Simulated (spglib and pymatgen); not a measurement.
```
SbBr3
1.0
    8.48625     0.00000     0.00000
    0.00000     9.94370     0.00000
    0.00000     0.00000     6.87425
Sb Br
4 12
Direct
  0.49378   0.25000   0.47907
  0.50622   0.75000   0.52093
  0.00622   0.75000   0.97907
  0.99378   0.25000   0.02093
  0.32013   0.93403   0.63947
  0.67987   0.06597   0.36053
  0.17987   0.06597   0.13947
  0.82013   0.93403   0.86053
  0.82013   0.56597   0.86053
  0.17987   0.43403   0.13947
  0.67987   0.43403   0.36053
  0.32013   0.56597   0.63947
  0.07686   0.25000   0.66709
  0.92314   0.75000   0.33291
  0.42314   0.75000   0.16709
  0.57686   0.25000   0.83291
```

### Question
Give the reciprocal lattice vectors (with 2π) and the volume of the Brillouin zone.

### Answer
rows in 1/Å:
```
0.7404  0.0000  0.0000
0.0000  0.6319  0.0000
0.0000  0.0000  0.9140
```

Zone volume 0.4276 Å⁻³.

### Question
Reduce the Γ-centred 4×4×6 Monkhorst–Pack mesh by symmetry and time reversal: how many points are left?

### Answer
36 of 96.

Structure: Materials Project mp-570005, relaxed with DFT. Analysis: spglib and pymatgen, 0.01 Å.
